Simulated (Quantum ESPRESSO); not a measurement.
Input and output of a self-consistent single point for CuAu (P4/mmm, 2 atoms in the cell) (Quantum ESPRESSO)

Computed with PBE, GBRV 1.5 ultrasoft (PBE) pseudopotentials (plane waves; Quantum ESPRESSO 7.5).

Input:

```fortran
&control
   calculation = 'scf'
   prefix = 'scf'
   outdir = './out'
   pseudo_dir = './'
   tprnfor = .true.
   tstress = .true.
/
&system
   ibrav = 6
   celldm(1) = 5.2539828676
   celldm(3) = 1.256396459647
   nat = 2
   ntyp = 2
   ecutwfc = 50
   ecutrho = 400
   occupations = 'smearing'
   smearing = 'gaussian'
   degauss = 0.0099958
/
&electrons
   conv_thr = 1.0e-11
   mixing_beta = 0.3
/
ATOMIC_SPECIES
Cu    63.5460  cu_pbe_v1.2.uspp.F.UPF
Au   196.9666  au_pbe_v1.uspp.F.UPF
ATOMIC_POSITIONS bohr
Cu    2.6269914338    2.6269914338    3.3005427369
Au    0.0000000000    0.0000000000    0.0000000000
K_POINTS automatic
16 16 12  0 0 0
```

Output, abridged:

```
     G-vector sticks info
     --------------------
     sticks:   dense  smooth     PW     G-vecs:    dense   smooth      PW
     Sum         877     437    145                24623     8649    1601

     bravais-lattice index     =            6
     lattice parameter (alat)  =       5.2540  a.u.
     unit-cell volume          =     182.2186 (a.u.)^3
     number of atoms/cell      =            2
     number of atomic types    =            2
     number of electrons       =        30.00
     number of Kohn-Sham states=           19
     kinetic-energy cutoff     =      50.0000  Ry
     charge density cutoff     =     400.0000  Ry
     scf convergence threshold =      1.0E-11
     mixing beta               =       0.3000
     number of iterations used =            8  plain     mixing
     Exchange-correlation= SLA  PW   PBE  PBE
                           (   1   4   3   4   0   0   0)

     crystal axes: (cart. coord. in units of alat)
               a(1) = (   1.000000   0.000000   0.000000 )
               a(2) = (   0.000000   1.000000   0.000000 )
               a(3) = (   0.000000   0.000000   1.256396 )

     reciprocal axes: (cart. coord. in units 2 pi/alat)
               b(1) = (  1.000000  0.000000  0.000000 )
               b(2) = (  0.000000  1.000000  0.000000 )
               b(3) = (  0.000000  0.000000  0.795927 )

     ./cu_pbe_v1.2.uspp.F.UPF
     Pseudo is Ultrasoft + core correction, Zval = 19.0
     Using radial grid of  867 points,  6 beta functions with:
     Q(r) pseudized with  8 coefficients,  rinner =    1.150   1.150   1.150
                                                       1.150   1.150

     ./au_pbe_v1.uspp.F.UPF
     Pseudo is Ultrasoft + core correction, Zval = 11.0
     Using radial grid of  985 points,  7 beta functions with:
     Q(r) pseudized with  6 coefficients,  rinner =    1.900   1.900   1.900
                                                       1.900   1.900   1.900
                                                       1.900

     atomic species   valence    mass     pseudopotential
     Cu               19.00    63.54600     Cu( 1.00)
     Au               11.00   196.96660     Au( 1.00)

     16 Sym. Ops., with inversion, found

   Cartesian axes

     site n.     atom                  positions (alat units)
         1        Cu     tau(   1) = (   0.5000000   0.5000000   0.6281982  )
         2        Au     tau(   2) = (   0.0000000   0.0000000   0.0000000  )

     number of k points=   315  Gaussian smearing, width (Ry)=  0.0100

     Number of k-points >= 100: set verbosity='high' to print them.

     Dense  grid:    24623 G-vectors     FFT dimensions: (  36,  36,  45)

     Smooth grid:     8649 G-vectors     FFT dimensions: (  24,  24,  30)

     Initial potential from superposition of free atoms

     starting charge      28.9999, renormalised to      30.0000

     Self-consistent Calculation

     iteration #  1     ecut=    50.00 Ry     beta= 0.30
     Davidson diagonalization with overlap
     ethr =  1.00E-02,  avg # of iterations =  3.1

     total energy              =    -518.62286983 Ry
     estimated scf accuracy    <       1.01995864 Ry

     iteration #  2     ecut=    50.00 Ry     beta= 0.30
     Davidson diagonalization with overlap
     ethr =  3.40E-03,  avg # of iterations =  2.0

     total energy              =    -518.73783219 Ry
     estimated scf accuracy    <       0.10011105 Ry

     iteration #  3     ecut=    50.00 Ry     beta= 0.30
     Davidson diagonalization with overlap
     ethr =  3.34E-04,  avg # of iterations =  2.6

     total energy              =    -518.76370325 Ry
     estimated scf accuracy    <       0.06491305 Ry

   [... 10 blocks of this kind left out ...]

     iteration # 14     ecut=    50.00 Ry     beta= 0.30
     Davidson diagonalization with overlap
     ethr =  3.48E-13,  avg # of iterations =  2.9

     total energy              =    -518.76849962 Ry
     estimated scf accuracy    <          7.7E-11 Ry

     iteration # 15     ecut=    50.00 Ry     beta= 0.30
     Davidson diagonalization with overlap
     ethr =  2.57E-13,  avg # of iterations =  1.9

     End of self-consistent calculation

     Number of k-points >= 100: set verbosity='high' to print the bands.

     the Fermi energy is    17.5013 ev

!    total energy              =    -518.76849963 Ry
     estimated scf accuracy    <          2.0E-12 Ry
     smearing contrib. (-TS)   =      -0.00035033 Ry
     internal energy E=F+TS    =    -518.76814930 Ry

     The total energy is F=E-TS. E is the sum of the following terms:
     one-electron contribution =    -289.29879677 Ry
     hartree contribution      =     171.46134511 Ry
     xc contribution           =    -101.20327555 Ry
     ewald contribution        =    -299.72742207 Ry

     convergence has been achieved in  15 iterations

     Forces acting on atoms (cartesian axes, Ry/au):

     atom    1 type  1   force =     0.00000000    0.00000000    0.00000000
     atom    2 type  2   force =     0.00000000    0.00000000    0.00000000

     Total force =     0.000000     Total SCF correction =     0.000000

          total   stress  (Ry/bohr**3)                   (kbar)     P=      191.52
   0.00130722   0.00000000   0.00000000          192.30        0.00        0.00
   0.00000000   0.00130722   0.00000000            0.00      192.30        0.00
   0.00000000   0.00000000   0.00129134            0.00        0.00      189.96

   JOB DONE.
```

The run converged in 15 iterations.

The starting cell comes from a database of computed structures (which also holds hypothetical and non-ambient phases and stackings), without a prior relaxation at this level. Its lattice was rescaled by a random factor within 2.5 % of one. Spin polarisation is off. With a pressure of about 19 GPa the cell is away from its equilibrium volume at this level.

Cost on one core of a shared machine: roughly 80 s.
